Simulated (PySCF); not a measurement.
Gas-phase reaction: 2 B2O2 + H2O ⇌ 2 HBO2 + B2O

Energies from PySCF, thermal terms from the rigid-rotor harmonic-oscillator model, ideal gas at 1 bar. 'Table' is the NASA 1993 thermochemical table (part measured, part estimated). After a fit of one offset per element over all species, the range-separated, M06-2X, PBE0/def2-QZVP and CCSD(T)/def2-TZVPP enthalpies, where run, lie to one side of the table for B2O (+77 kJ/mol): a fault of the table's entry, another state or a shared error of the levels is possible; this was not checked at source. S°(298 K) at PBE0/def2-TZVP differs from the NASA 1993 table for B2O (+19 J/mol/K); whether the harmonic model or the table's entry is off was not settled. † marks an energy on the PBE0/def2-TZVP geometry and frequencies; other levels use their own. MP2 and CCSD(T) freeze the core. 6-31G* has spherical d functions here. All species are closed-shell singlets. B3LYP is the form with VWN-RPA correlation. For this reaction the table lies outside the span of B3LYP, CCSD(T), M06-2X, MP2, PBE0, r2SCAN, ωB97M-V, ωB97X-V in their largest bases here; which side is off was not settled. MP2 isn't extrapolated to the basis-set limit; its ΔH°(298 K) is 310.2 kJ in def2-SVP and 281.8 kJ in def2-TZVPP. CCSD(T) isn't extrapolated to the basis-set limit; its ΔH°(298 K) is 254.5 kJ in def2-SVP and 227.0 kJ in def2-TZVPP. The harmonic model lacks anharmonicity and excited electronic states, which grow with temperature; levels with a mode under 35 cm⁻¹ are left out. Strong static correlation: B2O. Soft modes under 120 cm⁻¹ make the harmonic entropy rough for B2O. The table's entry may be an old estimate for B2O2, HBO2, B2O (not checked at source). Warning, large T1 diagnostic: B2O2 (CCSD(T)/def2-SVP†).

| level | ΔH°(298 K), kJ | minus table | ΔG°(1000 K), kJ |
|---|---|---|---|
| table | 128.8 | - | 106.3 |
| B3LYP/6-31G* | 255.6 | 126.8 | 220.9 |
| B3LYP/def2-TZVP† | 239.9 | 111.1 | 194.2 |
| BLYP/def2-TZVP† | 271.1 | 142.3 | 225.4 |
| CCSD(T)/def2-SVP† | 254.5 | 125.7 | 208.8 |
| HF/def2-TZVP† | 109.7 | -19.1 | 64.0 |
| M06-2X/def2-TZVP† | 182.7 | 53.9 | 137.0 |
| MP2/def2-SVP† | 310.2 | 181.4 | 264.5 |
| MP2/def2-TZVPP† | 281.8 | 153.0 | 236.1 |
| PBE/def2-TZVP† | 277.1 | 148.3 | 231.4 |
| ωB97X-V/def2-TZVP† | 224.3 | 95.5 | 178.6 |
